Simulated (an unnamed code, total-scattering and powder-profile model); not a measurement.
## K2H4Ru: reading the sample from its peak shapes and positions

Space group I4/mmm (no. 139), a = 6.1078 Å, c = 7.4619 Å.

| site | atom | x | y | z |
| --- | --- | --- | --- | --- |
| 2a | Ru | 0 | 0 | 0 |
| 4d | K | 0 | 1/2 | 1/4 |
| 8h | H | 0.2993 | 0.2993 | 1/2 |

A made-up structure: cell and coordinates come from a PBE relaxation of a made-up starting structure.

Simulated profile: kinematic lines, pseudo-Voigt shape with a Gaussian part from the instrument and a Lorentzian part 0.9λ/(D cos θ) + 4ε tan θ from the sample; no absorption or asymmetry.

Set-up: Cu Kα1+Kα2 X-rays, λ = 1.5406 Å (Kα1); 5° to 85° in steps of 0.01°; instrument width H² = U tan²θ + V tan θ + W with U = 0.0191, V = -0.0012, W = 0.00357 deg²; strongest peak 10000 counts, Poisson noise, background 5 % of it at low angle.

Reference scan (large, strain-free, randomly oriented crystallites), peaks as picked:

```tsv
2θ (°)	height	FWHM (°)
18.767	100.0	0.086
20.549	1.4	0.100
23.826	0.7	0.133
29.221	38.7	0.115
31.666	63.2	0.121
34.952	27.7	0.082
35.037	14.2	0.027
39.071	10.7	0.079
41.797	12.0	0.089
41.900	6.4	0.040
46.178	5.0	0.084
46.303	2.6	0.043
48.776	3.5	0.099
48.916	1.9	0.034
49.530	7.8	0.094
49.645	4.1	0.058
53.372	18.6	0.089
53.517	9.0	0.068
55.592	5.5	0.094
55.731	2.9	0.049
57.878	6.7	0.094
58.038	3.0	0.081
58.533	2.1	0.101
60.596	2.8	0.101
```

Second sample, same set-up:

| 2θ (°) | height | FWHM (°) |
| --- | --- | --- |
| 18.768 | 100.0 | 0.107 |
| 20.578 | 1.3 | 0.128 |
| 23.852 | 1.0 | 0.143 |
| 29.224 | 33.2 | 0.151 |
| 31.673 | 53.0 | 0.160 |
| 34.961 | 22.2 | 0.172 |
| 39.073 | 7.8 | 0.195 |
| 41.803 | 9.3 | 0.205 |
| 46.178 | 3.5 | 0.233 |
| 48.789 | 2.7 | 0.233 |
| 49.527 | 6.1 | 0.241 |
| 53.391 | 11.9 | 0.265 |
| 55.588 | 3.8 | 0.279 |
| 57.870 | 4.5 | 0.271 |
| 58.532 | 1.6 | 0.129 |
| 60.600 | 1.9 | 0.294 |
| 64.213 | 2.2 | 0.392 |
| 66.147 | 2.5 | 0.362 |
| 66.759 | 1.7 | 0.229 |
| 68.709 | 2.0 | 0.338 |
| 70.002 | 2.1 | 0.329 |
| 72.086 | 1.2 | 0.345 |
| 74.487 | 1.1 | 0.292 |
| 79.412 | 1.3 | 0.466 |

Picked widths are read at half the prominence, so those of peaks with close neighbours or at the end of the range are artefacts.

With this source every line has a Kα2 partner of half the height 0.285° tan θ higher; where the pair is resolved both are picked and the widths read narrow. Widths of the Kα1 components of isolated lines, as a doublet fit would give them without noise (reference, second sample): 101 0.062° and 0.085°, 200 0.068° and 0.105°, 112 0.069° and 0.110°, 211 0.071° and 0.117°, 103 0.074° and 0.127°, 220 0.077° and 0.134°, 301 0.081° and 0.145°, 213 0.084° and 0.154°, 312 0.088° and 0.165°, 321 0.091° and 0.171°, 204 0.093° and 0.178°, 303 0.094° and 0.180°.

Q: Name the cause of the difference and estimate its size.

The peaks are wider. Take the Kα1 widths H, against H₀ of the reference:

| hkl | 2θ (°) | H (°) | H₀ (°) | β cos θ (10⁻³) | 4 sin θ |
| --- | --- | --- | --- | --- | --- |
| 101 | 18.76 | 0.085 | 0.062 | 0.667 | 0.652 |
| 200 | 29.22 | 0.105 | 0.068 | 1.033 | 1.009 |
| 112 | 31.67 | 0.110 | 0.069 | 1.118 | 1.091 |
| 211 | 34.95 | 0.117 | 0.071 | 1.229 | 1.201 |
| 103 | 39.07 | 0.127 | 0.074 | 1.366 | 1.338 |
| 220 | 41.80 | 0.134 | 0.077 | 1.456 | 1.427 |
| 301 | 46.18 | 0.145 | 0.081 | 1.601 | 1.569 |
| 213 | 49.52 | 0.154 | 0.084 | 1.709 | 1.675 |
| 312 | 53.37 | 0.165 | 0.088 | 1.830 | 1.796 |
| 321 | 55.59 | 0.171 | 0.091 | 1.900 | 1.865 |
| 204 | 57.88 | 0.178 | 0.093 | 1.971 | 1.935 |
| 303 | 58.54 | 0.180 | 0.094 | 1.992 | 1.956 |

With β = H − H₀²/H in radians, a Williamson–Hall line β cos θ = 0.9λ/D + 4ε sin θ has intercept 0.012×10⁻³ and slope 1.012×10⁻³, so no size broadening shows and ε ≈ 0.0010.

The simulation used microstrain 0.001.

Cost of the run (unnamed code, cell relaxation, PBE, K2H4Ru, 7 atoms, k-mesh 7×7×7, cutoff 420 eV): 12 s of wall time on 4 threads of Arm Neoverse V2, shared host.

[Logs are printed without paths, hosts, clocks, repeated set-up lines and the standing remarks that a program may print on its own settings, such as how far it seeks lower states.]

[A formula made up here can match a known compound.]
